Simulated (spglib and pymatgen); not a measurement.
Space group Im-3 (No. 204); a = 7.538 Å, b = 7.538 Å, c = 7.538 Å, α = 90.00°, β = 90.00°, γ = 90.00°

```tsv
atom	site	symmetry	x	y	z
Sr	2a	m-3.	0.0000	0.0000	0.0000
Cu	6b	mmm..	0.0000	0.0000	0.5000
Ru	8c	.-3.	0.2500	0.2500	0.2500
O	24g	m..	0.0000	0.3105	0.1745
```

Problem. List the strongest reflections for neutron radiation (λ = 1.5401 Å).

Solution. Simulated powder pattern, neutron, λ = 1.5401 Å (kinematic, ideal powder, no thermal factors, coherent scattering alone; the 30 strongest lines at most, above 1 %, up to 2θ = 90°):

```tsv
2θ (°)	d (Å)	I/Imax (%)	hkl
28.98	3.077	3.6	(211)
33.59	2.665	36	(220)
37.69	2.384	43	(301)+(310)
41.45	2.176	12	(222)
44.94	2.015	33	(312)+(321)
48.24	1.885	38	(400)
51.37	1.777	6.7	(330)+(411)
54.37	1.686	6.1	(420)+(402)
57.26	1.607	6.0	(332)
60.06	1.539	100	(422)
62.78	1.478	5.0	(501)+(431)
68.05	1.376	4.8	(512)+(521)
70.60	1.333	20	(440)
73.12	1.293	44	(530)+(433)
75.60	1.256	14	(600)+(442)
78.06	1.223	26	(523)+(611)
80.49	1.192	32	(620)+(602)
85.31	1.136	2.1	(622)
87.71	1.111	17	(613)+(631)
```

The structure is the DFT-relaxed one (GGA, GGA+U or r2SCAN) of Materials Project entry mp-636476. Worked out with spglib and pymatgen to 0.01 Å.
